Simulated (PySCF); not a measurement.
Gas-phase reaction: 3 AlBr + 2 Cl₂ → AlBr₃ + 2 AlCl₂

Energies from PySCF, thermal terms from the rigid-rotor harmonic-oscillator model, ideal gas at 1 bar. The comparison is the NASA 1993 polynomial table, which mixes measured and estimated data. After a fit of one offset per element over all species, the range-separated, M06-2X, PBE0/def2-QZVP and CCSD(T)/def2-TZVPP enthalpies, where run, lie to one side of the table for AlBr (-34 kJ/mol), AlBr₃ (-15 kJ/mol), AlCl₂ (+44 kJ/mol): a fault of the table's entry, another state or a shared error of the levels is possible; this was not checked at source. † marks an energy on the PBE0/def2-TZVP geometry and frequencies; other levels use their own. CCSD(T) freezes the core. 6-31G* has spherical d functions here. Open shells (unrestricted): AlCl₂ (multiplicity 2); the rest are closed-shell singlets. B3LYP is the form with VWN-RPA correlation. Br: all electrons, no relativistic terms. For this reaction the table lies outside the span of B3LYP, CCSD(T), M06-2X, MP2, PBE0, r2SCAN, ωB97M-V, ωB97X-V in their largest bases here; which side is off was not settled. CCSD(T) isn't extrapolated to the basis-set limit; its ΔH°(298 K) is -893.4 kJ in def2-SVP and -880.0 kJ in def2-TZVPP. The harmonic model lacks anharmonicity and excited electronic states, which grow with temperature; levels with a mode under 35 cm⁻¹ are left out. Soft modes under 120 cm⁻¹ make the harmonic entropy rough for AlBr₃. The table's entry may be an old estimate for AlBr, AlBr₃, AlCl₂ (not checked at source).

```csv
level,"ΔH°(298 K), kJ",minus table,"ΔG°(600 K), kJ"
table,-1018.8,-,-877.5
B3LYP/6-31G*,-842.5,176.3,-700.5
B3LYP/def2-TZVP†,-831.3,187.5,-690.3
CCSD(T)/def2-TZVPP†,-880.0,138.8,-739.0
PBE/def2-SVP,-877.5,141.3,-736.0
PBE0/def2-QZVP†,-887.0,131.8,-746.0
PBE0/def2-SVP†,-934.1,84.7,-793.1
```
